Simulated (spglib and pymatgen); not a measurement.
Li2MnF6 structure problem

```yaml
crystal:
  lattice:
    - [4.92997, 0.00000, 0.00000]
    - [-2.46498, 4.26948, 0.00000]
    - [0.00000, 0.00000, 4.43567]
  atoms:
    - { symbol: Li, position: [0.33333, 0.66667, 0.50000] }
    - { symbol: Li, position: [0.66667, 0.33333, 0.50000] }
    - { symbol: Mn, position: [0.00000, 0.00000, 0.00000] }
    - { symbol: F, position: [0.00000, 0.69212, 0.24026] }
    - { symbol: F, position: [0.00000, 0.30788, 0.75974] }
    - { symbol: F, position: [0.30788, 0.30788, 0.24026] }
    - { symbol: F, position: [0.69212, 0.69212, 0.75974] }
    - { symbol: F, position: [0.69212, 0.00000, 0.24026] }
    - { symbol: F, position: [0.30788, 0.00000, 0.75974] }
```

Question: Compute the reciprocal basis b1, b2, b3 (a_i·b_j = 2π δ_ij).

Answer: rows in 1/Å:
```
1.2745  0.7358  0.0000
0.0000  1.4717  0.0000
0.0000  0.0000  1.4165
```

Zone volume 2.657 Å⁻³.

Question: How many irreducible k-points remain of a Γ-centred 6×6×6 mesh, with time reversal?

Answer: 34 of 216.

Question: Give a standard band path and its points in this reciprocal basis.

Answer: One answer among several that fit: the path of Hinuma et al. (seekpath, lattice type hP1): Γ–M, M–K, K–Γ, Γ–A, A–L, L–H, H–A, L–M, H–K, K–H_2.

```
point      k1      k2       k3
-----  ------  ------  -------
Γ      0.0000  0.0000   0.0000
M      0.5000  0.0000   0.0000
K      0.3333  0.3333   0.0000
A      0.0000  0.0000   0.5000
L      0.5000  0.0000   0.5000
H      0.3333  0.3333   0.5000
H_2    0.3333  0.3333  -0.5000
```

The structure is the DFT-relaxed one (GGA, GGA+U or r2SCAN) of Materials Project entry mp-752557. (spglib and pymatgen; tolerance 0.01 Å.)
